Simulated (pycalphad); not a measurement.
All values are pycalphad results on the COST 507 light-alloy database (1999) (1 atm), not direct measurements. The data set is of 1999 and partly superseded. Phase fractions are per mole of atoms. Kinetics are ignored, which matters at the lower temperatures.

Question: Give the equilibrium state of W-45.2Al (at.%) at 2450 K.

Answer: liquid, fraction 0.621, with 68.9 Al at.%; bcc, fraction 0.379, with 6.3 Al at.%.

Question: Give the equilibrium state of W-45.2Al (at.%) at 550 K.

Answer: 
```
T = 550.00 K, P = 101325 Pa, N = 1 mol of atoms
G = -24936 J/mol, H = 14 J/mol, S = 45.36 J/(mol K)  (SER reference)
chemical potentials (J/mol): W -20158, Al -30729
phase             fraction       x(W)      x(Al)
AL4W                0.5491     0.2000     0.8000
BCC_A2              0.4509     0.9717     0.0283
```

Database names, with the compositions (at.%) that they take in these runs: AL4W: Al 80 W 20. BCC_A2 is bcc.
